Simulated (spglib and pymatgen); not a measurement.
Simulated powder pattern, Fe Kα, λ = 1.93735 Å (kinematic, ideal powder, no thermal factors, no anomalous dispersion; the 14 strongest lines at most, above 1 %, up to 2θ = 90°):

```tsv
2θ (°)	I/Imax (%)
15.87	44
21.50	100
23.20	61
24.15	48
32.06	45
33.27	65
33.55	33
35.38	36
36.64	54
50.32	23
57.92	54
60.21	28
66.95	20
70.52	23
```

**Question.** Which structure gives this pattern?
A. Li4GeS4, P2₁2₁2₁ (No. 19), a = 6.1637 Å, b = 7.7254 Å, c = 14.0307 Å, α = β = γ = 90.00°
B. BaGe2S5, Fd-3m, origin choice 1 (No. 227), a = b = c = 15.0920 Å, α = β = γ = 90.00°
C. LiSmS2, I4₁/amd, origin choice 1 (No. 141), a = b = 5.5471 Å, c = 11.2894 Å, α = β = γ = 90.00°
D. La2GeS5, P2₁/c (No. 14), a = 7.6887 Å, b = 12.7830 Å, c = 7.9528 Å, α = γ = 90.00°, β = 101.33°

**Answer.** A, Li4GeS4, P2₁2₁2₁ (No. 19), a = 6.1637 Å, b = 7.7254 Å, c = 14.0307 Å, α = β = γ = 90.00°

Other candidates: La2GeS5, DFT-relaxed, Materials Project mp-622086; LiSmS2, DFT-relaxed, Materials Project mp-34477; BaGe2S5, DFT-relaxed, Materials Project mp-28710.

Coordinates from mp-1222529 of the Materials Project (computed, not measured). Analysis: spglib and pymatgen, 0.01 Å.
